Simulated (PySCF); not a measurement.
BrHMgS. Atoms are numbered in the order given.

```xyz
4

Mg     0.0154     0.6689     0.0000
Br    -0.0034    -1.6663     0.0000
S      0.0751     2.9527     0.0000
H     -1.2676     3.0524     0.0000
```

Geometry optimised at B3LYP-D3(BJ)/def2-TZVP. Other conformers were not sampled.

Method: CAM-B3LYP/def2-TZVPD run with PySCF.

Gas-phase values at a fixed geometry.

```
Item                                                                                                            Result
---------------------------------------------------------------------------------------------  -----------------------
total energy                                                                                       -3173.30087 hartree
point group                                                                                                         Cs
highest occupied level                                                                                        -8.78 eV
lowest empty level                                                                                            -1.00 eV
orbital gap                                                                                                    7.78 eV
dipole moment                                                                                                   0.84 D
quadrupole, principal values (traceless, Buckingham form, about the centre of nuclear charge)  -15.91, 4.74, 11.17 D·Å
mean static polarisability                                                                       69.2 bohr³ (10.25 Å³)
polarisability, principal values                                                                58.1, 60.1, 89.3 bohr³
```
